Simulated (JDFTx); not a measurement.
An input for JDFTx (a modified build) (Co(110), linear PCM (GLSSA13), water, 1 M NaF; bohr, hartree) and the course of its log:

```
lattice \
  6.6391936909 0.0000000000 0.0000000000 \
  0.0000000000 4.6946188891 0.0000000000 \
  0.0000000000 0.0000000000 39.6842486171
coords-type Lattice
ion Co 0.0000000000 0.0000000000 -0.1182993010 0
ion Co 0.5000000000 0.5000000000 -0.0591496510 0
ion Co 0.0000000000 0.0000000000 0.0000000000 0
ion Co 0.5000000000 0.5000000000 0.0591496510 0
ion Co 0.0000000000 0.0000000000 0.1182993010 0
ion-species pseudo/co_pbe_v1.2.upf
elec-cutoff 20 100
elec-ex-corr gga-PBE
coulomb-interaction Slab 001
coulomb-truncation-embed 0 0 0
kpoint-folding 8 10 1
elec-smearing Fermi 0.004
elec-n-bands 54
spintype z-spin
elec-initial-magnetization 8.5 no
initial-magnetic-moments Co 1.7 1.7 1.7 1.7 1.7
electronic-scf nIterations 100 energyDiffThreshold 1e-08 mixFraction 0.3
fluid LinearPCM
pcm-variant GLSSA13
fluid-solvent H2O
fluid-cation Na+ 1
fluid-anion F- 1
fluid-minimize nIterations 400 knormThreshold 1e-11
wavefunction read vac.wfns
elec-initial-eigenvals vac.eigenvals
dump-name f0.$VAR
dump End State Ecomponents EigStats BandEigs Forces ElecDensity IonicPositions Fillings Kpoints Dtot FluidDebug BoundCharge FluidDensity
```

```
[one cycle in 5 is shown, and the last three; fluid-solver lines are left out]
	FillingsUpdate:  mu: -0.150576424  nElectrons: 85.000000  magneticMoment: [ Abs: 9.79831  Tot: +9.00715 ]
SCF: Cycle:  0   F: -743.401358560161270   dF: +2.246e-04   |Residual|: 9.535e-03   |deigs|: 3.977e-05
	FillingsUpdate:  mu: -0.149285404  nElectrons: 85.000000  magneticMoment: [ Abs: 9.80068  Tot: +9.00750 ]
SCF: Cycle:  5   F: -743.401620723604537   dF: -1.683e-06   |Residual|: 2.396e-03   |deigs|: 2.555e-04
	FillingsUpdate:  mu: -0.148205762  nElectrons: 85.000000  magneticMoment: [ Abs: 9.80099  Tot: +9.00869 ]
SCF: Cycle: 10   F: -743.401628779703628   dF: +9.743e-08   |Residual|: 2.033e-04   |deigs|: 1.876e-04
	FillingsUpdate:  mu: -0.148134938  nElectrons: 85.000000  magneticMoment: [ Abs: 9.80109  Tot: +9.00957 ]
SCF: Cycle: 15   F: -743.401629039003637   dF: -5.877e-08   |Residual|: 8.133e-05   |deigs|: 3.424e-05
	FillingsUpdate:  mu: -0.148149050  nElectrons: 85.000000  magneticMoment: [ Abs: 9.80101  Tot: +9.00981 ]
SCF: Cycle: 20   F: -743.401629002753907   dF: +4.503e-09   |Residual|: 1.776e-04   |deigs|: 6.213e-05
	FillingsUpdate:  mu: -0.148111694  nElectrons: 85.000000  magneticMoment: [ Abs: 9.80103  Tot: +9.00981 ]
SCF: Cycle: 25   F: -743.401629045699110   dF: +2.214e-09   |Residual|: 7.889e-05   |deigs|: 4.548e-05
	FillingsUpdate:  mu: -0.148144582  nElectrons: 85.000000  magneticMoment: [ Abs: 9.80104  Tot: +9.00976 ]
SCF: Cycle: 30   F: -743.401629023838041   dF: -6.446e-08   |Residual|: 1.188e-04   |deigs|: 2.064e-05
	FillingsUpdate:  mu: -0.148160716  nElectrons: 85.000000  magneticMoment: [ Abs: 9.80103  Tot: +9.00975 ]
SCF: Cycle: 35   F: -743.401628957309526   dF: +8.706e-08   |Residual|: 1.835e-04   |deigs|: 3.746e-05
	FillingsUpdate:  mu: -0.148135325  nElectrons: 85.000000  magneticMoment: [ Abs: 9.80103  Tot: +9.00975 ]
SCF: Cycle: 40   F: -743.401629030364120   dF: +3.362e-08   |Residual|: 1.206e-04   |deigs|: 1.119e-05
	FillingsUpdate:  mu: -0.148145004  nElectrons: 85.000000  magneticMoment: [ Abs: 9.80103  Tot: +9.00976 ]
SCF: Cycle: 45   F: -743.401629023343162   dF: +3.114e-08   |Residual|: 1.257e-04   |deigs|: 1.516e-05
	FillingsUpdate:  mu: -0.148136214  nElectrons: 85.000000  magneticMoment: [ Abs: 9.80103  Tot: +9.00975 ]
SCF: Cycle: 50   F: -743.401629048771952   dF: +7.064e-09   |Residual|: 7.218e-05   |deigs|: 1.286e-05
	FillingsUpdate:  mu: -0.148141602  nElectrons: 85.000000  magneticMoment: [ Abs: 9.80103  Tot: +9.00976 ]
SCF: Cycle: 55   F: -743.401629047705683   dF: +9.898e-09   |Residual|: 1.053e-04   |deigs|: 9.292e-06
	FillingsUpdate:  mu: -0.148137606  nElectrons: 85.000000  magneticMoment: [ Abs: 9.80103  Tot: +9.00976 ]
SCF: Cycle: 60   F: -743.401629059214770   dF: +1.887e-09   |Residual|: 5.978e-05   |deigs|: 8.800e-07
	FillingsUpdate:  mu: -0.148149855  nElectrons: 85.000000  magneticMoment: [ Abs: 9.80103  Tot: +9.00976 ]
SCF: Cycle: 65   F: -743.401629043758930   dF: -9.226e-09   |Residual|: 1.039e-04   |deigs|: 2.652e-05
	FillingsUpdate:  mu: -0.148122722  nElectrons: 85.000000  magneticMoment: [ Abs: 9.80103  Tot: +9.00975 ]
SCF: Cycle: 70   F: -743.401629026426576   dF: +1.889e-08   |Residual|: 1.092e-04   |deigs|: 1.898e-05
	FillingsUpdate:  mu: -0.148131363  nElectrons: 85.000000  magneticMoment: [ Abs: 9.80103  Tot: +9.00975 ]
SCF: Cycle: 75   F: -743.401629055459352   dF: -8.190e-09   |Residual|: 4.915e-05   |deigs|: 9.844e-06
	FillingsUpdate:  mu: -0.148128444  nElectrons: 85.000000  magneticMoment: [ Abs: 9.80103  Tot: +9.00975 ]
SCF: Cycle: 80   F: -743.401629050585484   dF: +6.911e-09   |Residual|: 6.226e-05   |deigs|: 9.873e-06
	FillingsUpdate:  mu: -0.148133295  nElectrons: 85.000000  magneticMoment: [ Abs: 9.80103  Tot: +9.00975 ]
SCF: Cycle: 85   F: -743.401629060057530   dF: -1.614e-09   |Residual|: 3.616e-05   |deigs|: 6.249e-06
	FillingsUpdate:  mu: -0.148156804  nElectrons: 85.000000  magneticMoment: [ Abs: 9.80103  Tot: +9.00975 ]
SCF: Cycle: 90   F: -743.401628999714603   dF: +8.328e-09   |Residual|: 1.642e-04   |deigs|: 3.442e-05
	FillingsUpdate:  mu: -0.148129658  nElectrons: 85.000000  magneticMoment: [ Abs: 9.80103  Tot: +9.00975 ]
SCF: Cycle: 95   F: -743.401629057737864   dF: +2.515e-09   |Residual|: 4.194e-05   |deigs|: 6.161e-06
	FillingsUpdate:  mu: -0.148125041  nElectrons: 85.000000  magneticMoment: [ Abs: 9.80103  Tot: +9.00975 ]
SCF: Cycle: 97   F: -743.401629062436655   dF: -3.804e-08   |Residual|: 3.653e-05   |deigs|: 1.928e-05
	FillingsUpdate:  mu: -0.148129777  nElectrons: 85.000000  magneticMoment: [ Abs: 9.80103  Tot: +9.00975 ]
SCF: Cycle: 98   F: -743.401629062361394   dF: +7.526e-11   |Residual|: 2.830e-05   |deigs|: 4.707e-06
	FillingsUpdate:  mu: -0.148137724  nElectrons: 85.000000  magneticMoment: [ Abs: 9.80103  Tot: +9.00975 ]
SCF: Cycle: 99   F: -743.401629041009755   dF: +2.135e-08   |Residual|: 9.897e-05   |deigs|: 8.719e-06
SCF: None of the convergence criteria satisfied after 100 iterations.
IonicMinimize: Iter:   0  F: -743.401629041009755  |grad|_K:  0.000e+00
IonicMinimize: Converged (|grad|_K<1.000000e-04).
```

This run gave no converged result. The loop ran out of cycles short of its threshold. It has stalled and not diverged: the last ten energies span 8e-08 Ha, so the total is near its end, but levels, forces and charges aren't shown converged.
